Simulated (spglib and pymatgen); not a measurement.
Total pair distribution g(r) of the ideal crystal, all pairs weighted alike, broadened by a Gaussian of σ = 0.08 Å:

(r (Å), g(r)): (2.2, 0.00); (2.3, 0.06); (2.4, 1.04); (2.5, 4.53); (2.6, 4.61); (2.7, 1.12); (2.8, 0.07); (2.9, 0.00); (3.0, 0.00); (3.1, 0.00); (3.2, 0.09); (3.3, 0.84); (3.4, 1.61); (3.5, 0.82); (3.6, 0.89); (3.7, 2.57); (3.8, 3.95); (3.9, 2.35); (4.0, 0.45); (4.1, 0.02); (4.2, 0.00); (4.3, 0.00); (4.4, 0.10); (4.5, 0.86); (4.6, 1.82); (4.7, 1.70); (4.8, 1.60); (4.9, 0.67); (5.0, 0.37); (5.1, 0.67); (5.2, 0.66); (5.3, 0.60); (5.4, 0.52); (5.5, 0.63); (5.6, 0.45); (5.7, 0.08); (5.8, 0.20); (5.9, 1.30); (6.0, 2.23)

Q: To which candidate does the pair distribution belong?
A) Tb6CoTe2, P-62m (No. 189), a = b = 8.3691 Å, c = 3.9598 Å, α = β = 90.00°, γ = 120.00°
B) Sc6CoTe2, P-62m (No. 189), a = b = 7.7294 Å, c = 3.7849 Å, α = β = 90.00°, γ = 120.00°
C) Ni6SnTe2, I4mm (No. 107), a = b = 3.7950 Å, c = 19.3626 Å, α = β = γ = 90.00°
D) CoNiTe4, P2/m (No. 10), a = 5.5386 Å, b = 3.8170 Å, c = 6.6367 Å, α = γ = 90.00°, β = 90.51°

A: D, CoNiTe4, P2/m (No. 10), a = 5.5386 Å, b = 3.8170 Å, c = 6.6367 Å, α = γ = 90.00°, β = 90.51°

Other candidates: Ni6SnTe2, DFT-relaxed, Materials Project mp-1219797; Sc6CoTe2, DFT-relaxed, Materials Project mp-1206267; Tb6CoTe2, DFT-relaxed, Materials Project mp-1079253.

Structure: Materials Project mp-1226048, relaxed with DFT. Worked out with spglib and pymatgen to 0.01 Å.
